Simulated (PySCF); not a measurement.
Gas-phase reaction: Zn(OH)2 + 2 HF ⇌ ZnH2 + 2 F + 2 OH

Energies from PySCF, thermal terms from the rigid-rotor harmonic-oscillator model, ideal gas at 1 bar. † marks an energy on the PBE0/def2-TZVP geometry and frequencies; other levels use their own. Open shells (unrestricted): F (multiplicity 2), OH (multiplicity 2); the rest are closed-shell singlets. Spin-orbit splitting is ignored; it lowers the true energy and changes the entropy of F, OH. Zn: all electrons, no relativistic terms. Zn(OH)2, ZnH2: computed as isolated molecules; such fragments, hydroxides, amides, oligomers or adducts are transient or little studied in the gas.

r2SCAN/def2-TZVP† gives ΔH°(298 K) = 1259 kJ.

Task: What do PBE0/def2-TZVP, LDA/def2-TZVP†, PBE0/def2-SVP† give?

Result: PBE0/def2-TZVP: 1249 kJ; LDA/def2-TZVP†: 1569 kJ; PBE0/def2-SVP†: 1218 kJ. For scale, ΔH°(298 K) is 1259 kJ at this level, 1270 kJ at ωB97M-V/def2-TZVP†, and runs from 764 to 1569 kJ over the 20 levels computed.
